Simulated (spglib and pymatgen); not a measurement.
Simulated powder pattern, Cu Kα1, λ = 1.54056 Å (kinematic, ideal powder, no thermal factors, no anomalous dispersion; the 14 strongest lines at most, above 1 %, up to 2θ = 90°):

```
2θ (°)  I/Imax (%)
------  ----------
18.86          6.5
22.44          7.7
29.47          100
31.95           34
38.25          9.3
43.30          7.1
45.81           19
50.67           23
55.41           35
61.16         10.0
63.82          8.1
74.65          7.4
82.05          8.2
88.40          9.8
```

**Question.** To which candidate does the pattern belong?
(A) SmBi2BrO4, P4/mmm (No. 123), a = b = 3.9583 Å, c = 9.4043 Å, α = β = γ = 90.00°
(B) TbBi2BrO4, P4/mmm (No. 123), a = b = 3.9249 Å, c = 9.2914 Å, α = β = γ = 90.00°
(C) LuBi2BrO4, P4/mmm (No. 123), a = b = 3.8771 Å, c = 9.2763 Å, α = β = γ = 90.00°
(D) HoBi2BrO4, P4/mmm (No. 123), a = b = 3.9055 Å, c = 9.3400 Å, α = β = γ = 90.00°

**Answer.** A, SmBi2BrO4, P4/mmm (No. 123), a = b = 3.9583 Å, c = 9.4043 Å, α = β = γ = 90.00°

Other candidates: TbBi2BrO4, DFT-relaxed, Materials Project mp-549475; HoBi2BrO4, DFT-relaxed, Materials Project mp-546625; LuBi2BrO4, DFT-relaxed, Materials Project mp-545847.

Structure: Materials Project mp-550111, relaxed with DFT. (spglib and pymatgen; tolerance 0.01 Å.)
